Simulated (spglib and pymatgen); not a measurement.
La3TlC: a form to analyse

Space group Pm-3m (No. 221); a = b = c = 5.2408 Å, α = β = γ = 90.00°

```tsv
atom	site	symmetry	x	y	z
La	3c	4/mm.m	0.0000	0.5000	0.5000
Tl	1a	m-3m	0.0000	0.0000	0.0000
C	1b	m-3m	0.5000	0.5000	0.5000
```

Q: Which lines does a powder of this crystal give with neutron radiation (λ = 1.5401 Å)?

A: Simulated powder pattern, neutron, λ = 1.5401 Å (kinematic, ideal powder, no thermal factors, coherent scattering alone; the 30 strongest lines at most, above 1 %, up to 2θ = 90°):

```
2θ (°)  d (Å)  I/Imax (%)          hkl
------  -----  ----------  -----------
16.90   5.241         8.5        (100)
23.99   3.706          12        (110)
29.49   3.026          75        (111)
34.18   2.620          95        (200)
38.36   2.344         7.1        (210)
42.19   2.140         8.3        (211)
49.11   1.853         100        (220)
52.31   1.747         5.2  (221)+(300)
55.37   1.657         5.3        (310)
58.33   1.580          68        (311)
61.19   1.513          47        (222)
63.98   1.454         3.1        (320)
66.70   1.401         8.0        (321)
71.99   1.310          28        (400)
74.58   1.271         5.0  (410)+(322)
77.13   1.235         5.0  (411)+(330)
79.65   1.202          45        (331)
82.16   1.172          97        (420)
84.65   1.144         4.3        (421)
87.13   1.117         2.9        (332)
```

The structure is the DFT-relaxed one (GGA, GGA+U or r2SCAN) of Materials Project entry mp-7159. Worked out with spglib and pymatgen to 0.01 Å.
